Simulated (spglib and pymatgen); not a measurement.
Space group P2/c (No. 13); a = 8.678 Å, b = 7.548 Å, c = 13.320 Å, α = γ = 90.00°, β = 105.18°

| atom | site | symmetry | x | y | z |
|---|---|---|---|---|---|
| K | 2e | 2 | 0.0000 | 0.1034 | 0.7500 |
| K | 2f | 2 | 0.5000 | 0.3631 | 0.2500 |
| Al | 4g | 1 | 0.2892 | 0.2150 | 0.5491 |
| Br | 4g | 1 | 0.2093 | 0.2461 | 0.3698 |
| Br | 4g | 1 | 0.1524 | 0.5830 | 0.1246 |
| Br | 4g | 1 | 0.5582 | 0.7281 | 0.1065 |
| Br | 4g | 1 | 0.2256 | 0.0666 | 0.0941 |

Question: List the spots of the zero-order Laue zone for the beam along [111].

Answer: one of each Friedel pair, out to 0.48 1/Å (kinematic intensities, thin crystal, no double diffraction; above 0.5 % of the strongest):

```tsv
hkl	g (1/Å)	d (Å)	I (%)
0 1 -1	0.154	6.509	0.8
1 -1 0	0.178	5.607	5.1
1 1 -2	0.215	4.648	3.2
2 0 -2	0.249	4.024	1.1
2 -1 -1	0.266	3.756	0.6
0 2 -2	0.307	3.254	3.0
1 -2 1	0.309	3.238	23
2 1 -3	0.316	3.165	100
1 2 -3	0.353	2.836	17
3 -1 -2	0.375	2.664	35
3 1 -4	0.429	2.329	5.2
2 2 -4	0.430	2.324	4.3
3 -2 -1	0.436	2.294	3.2
1 -3 2	0.454	2.202	1.8
0 3 -3	0.461	2.170	8.7
2 -3 1	0.480	2.082	5.9
```

The structure is the DFT-relaxed one (GGA, GGA+U or r2SCAN) of Materials Project entry mp-1211750. Worked out with spglib and pymatgen to 0.01 Å.
